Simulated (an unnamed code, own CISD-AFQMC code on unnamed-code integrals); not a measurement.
BCl2, SMILES `Cl[B-]Cl` (excited triplet) (charge -1, multiplicity 3). This triplet is an excited state, 1.21 eV above the relaxed singlet at the level frozen-core CCSD(T)/aug-cc-pVTZ // B3LYP-D3(BJ)/def2-TZVPD (unnamed code).

Cartesian coordinates (Å):
```xyz
3

Cl     1.5986    -0.3014     0.0000
B     -0.0019     0.6127     0.0000
Cl    -1.5967    -0.3113     0.0000
```
Charge -1, spin multiplicity 3.

Frozen-core correlation energies in aug-cc-pVDZ at a geometry from B3LYP-D3(BJ)/def2-TZVPD, on an HF energy of -943.71631 Ha (<S^2> = 2.01). Wave-function levels are from the unnamed code, the walk from an own CISD-AFQMC code on the unnamed code integrals (time step 0.005/Ha, trial state from CCSD amplitudes, largest double 0.02).

```tsv
level	correlation energy (mHa)
MP2	-358.0
CCSD	-386.9
CCSD(T)	-399.1
```

What correlation energy does phaseless AFQMC give, and where does it lie among these levels?

-400.9 ± 0.3 mHa (one standard error). AFQMC minus each level: MP2 -42.9 mHa, CCSD -13.9 mHa, CCSD(T) -1.8 mHa.
